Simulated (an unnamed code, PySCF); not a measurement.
Process, species as SMILES: COB(N)N → CO[B]N + [NH2] (NH2) (the B-N bond at the site shown breaks; other sites are not compared here)
Structures are relaxed separately at B3LYP-D3(BJ)/def2-TZVP in the unnamed code, one conformer each, not searched for the lowest. Frequencies are from the unnamed code or PySCF.

Property: bond dissociation energy (enthalpy at 298 K, with B3LYP-D3(BJ) rigid-rotor harmonic-oscillator terms), in kcal/mol. Cores are frozen in the correlated levels unless marked. Open shells are spin-unrestricted. Spin-orbit coupling is left out. Non-relativistic. Basis-set limits of correlation are two-point, X^-3; Hartree-Fock from the larger set.

```csv
level,program,bond dissociation energy (kcal/mol)
HF/cc-pVQZ,unnamed code,96.6
```

Question: Estimate the value at CCSD(T)/CBS(cc-pVTZ,cc-pVQZ) as computed with the unnamed code.

Answer: 128.1 kcal/mol, so HF/cc-pVQZ differs from it by -31.5 kcal/mol.
